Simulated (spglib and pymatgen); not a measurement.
Tb$_{3}$Ga$_{2}$: one structure

Tb3Ga2: tetragonal, a = 11.6539 Å, b = 11.6539 Å, c = 14.8654 Å, α = 90.00°, β = 90.00°, γ = 90.00°.

Question: Compute d for (-1 3 1) and (1 0 -1) and their interplanar angle.

Answer: d(-1 3 1) = 3.577 Å, d(1 0 -1) = 9.171 Å, angle between normals 113.0°; both lie in the zone [-1 0 -1].

Question: Give the spacings of the planes (113) and (001) and the angle between them.

Answer: d(113) = 4.247 Å, d(001) = 14.865 Å, angle between normals 31.0°; both lie in the zone [1 -1 0].

Question: Give the spacings of the planes (113) and (012) and the angle between them.

Answer: d(113) = 4.247 Å, d(012) = 6.267 Å, angle between normals 23.3°; both lie in the zone [-1 -2 1].

Coordinates from mp-1197692 of the Materials Project (computed, not measured). Analysis: spglib and pymatgen, 0.01 Å.
